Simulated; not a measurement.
C$_{2}$H$_{8}$AsGaO$_{2}$, singlet, at a GFN2-xTB geometry (such geometries of metal compounds can be far from the true shape), atoms displaced at random by about 0.08 Å a coordinate; PBE/STO-3G, gradient.

Input for the program:
Input for the program:
```yaml
crystal:
  periodic: [false, false, false]
  atoms:
    - {symbol: Ga, position_ang: [0.21944641, -0.08140939, -0.27049500]}
    - {symbol: As, position_ang: [-0.40896822, 0.65576029, 1.86606580]}
    - {symbol: H, position_ang: [-0.41619365, -0.64781168, 2.32175496]}
    - {symbol: H, position_ang: [-1.78350035, 0.77946805, 1.51881583]}
    - {symbol: O, position_ang: [1.29699040, -1.50125607, -0.39104485]}
    - {symbol: C, position_ang: [1.99724276, -2.48314321, -1.16635138]}
    - {symbol: H, position_ang: [2.51177417, -3.00476888, -0.61139286]}
    - {symbol: H, position_ang: [1.28008467, -3.27614392, -1.57958269]}
    - {symbol: H, position_ang: [2.63901703, -1.98599142, -1.74704841]}
    - {symbol: O, position_ang: [-0.80705364, 0.73186658, -1.59477837]}
    - {symbol: C, position_ang: [-1.04748671, 0.98289546, -2.87167262]}
    - {symbol: H, position_ang: [-0.61304529, 0.36576870, -3.43217758]}
    - {symbol: H, position_ang: [-2.18212198, 0.97360712, -3.04271220]}
    - {symbol: H, position_ang: [-0.77434370, 2.17034742, -3.23752112]}
basis:
  gaussian:
    orbitals: STO-3G
hamiltonian:
  xc: pbe
output: {forces: true}
```

**Question.** Predict the main parts of the log of this run.

**Answer.** 
```
Functional definition: PBE
769 factors; integrals over basis functions are off by at most 9.2e-5 eV
mean field evaluation 1: about -116944.7288 eV, gradient 2.6e2 eV
mean field evaluation 2: about -117758.1520 eV, gradient 1.6e2 eV
mean field evaluation 4: about -117933.5697 eV, gradient 1.9e2 eV
mean field evaluation 8: about -117738.2315 eV, gradient 4.9e2 eV
mean field evaluation 16: about -118101.7759 eV, gradient 4.6e-1 eV
mean field evaluation 32: about -117965.7002 eV, gradient 1.4e2 eV
mean field -118101.76805007 eV, -4340.1599235864 hartree, gradient 4.4e-5 eV, S^2 0.000000; 4 other end points of the search recorded, 0 dependent functions left out
the calculation of the forces begins
reference -118101.76808146 eV, -4340.1599247399 hartree; 50, 50 occupied and 14, 14 virtual orbitals, 769 factors
Total energy: -118101.76808146 eV, -4340.1599247399 hartree
Atom 0 at     0.219446    -0.081409    -0.270495 Å, force     0.830111    -2.055254    -3.018584 eV/Å
Atom 1 at    -0.408968     0.655760     1.866066 Å, force     1.960698     1.897597    -2.071890 eV/Å
Atom 2 at    -0.416194    -0.647812     2.321755 Å, force    -0.496671    -2.065696     0.851651 eV/Å
Atom 3 at    -1.783500     0.779468     1.518816 Å, force    -1.210590    -0.272034    -0.077009 eV/Å
Atom 4 at     1.296990    -1.501256    -0.391045 Å, force    -3.536759     4.242081     2.369327 eV/Å
Atom 5 at     1.997243    -2.483143    -1.166351 Å, force   -10.798784     3.334096    -4.216876 eV/Å
Atom 6 at     2.511774    -3.004769    -0.611393 Å, force     7.225912    -6.870119     8.354410 eV/Å
Atom 7 at     1.280085    -3.276144    -1.579583 Å, force     0.647205     1.233429    -0.883050 eV/Å
Atom 8 at     2.639017    -1.985991    -1.747048 Å, force     3.317027     2.238119    -4.765000 eV/Å
Atom 9 at    -0.807054     0.731867    -1.594778 Å, force     2.457473    -1.663948     8.927800 eV/Å
Atom 10 at    -1.047487     0.982895    -2.871673 Å, force    -5.503554    10.031828     1.306903 eV/Å
Atom 11 at    -0.613045     0.365769    -3.432178 Å, force     4.743781    -6.658909    -7.450330 eV/Å
Atom 12 at    -2.182122     0.973607    -3.042712 Å, force     0.654215    -0.271066    -0.261123 eV/Å
Atom 13 at    -0.774344     2.170347    -3.237521 Å, force    -0.290062    -3.120124     0.933772 eV/Å
Dipole moment:     0.006891    -0.414776    -0.257264 e Å
```
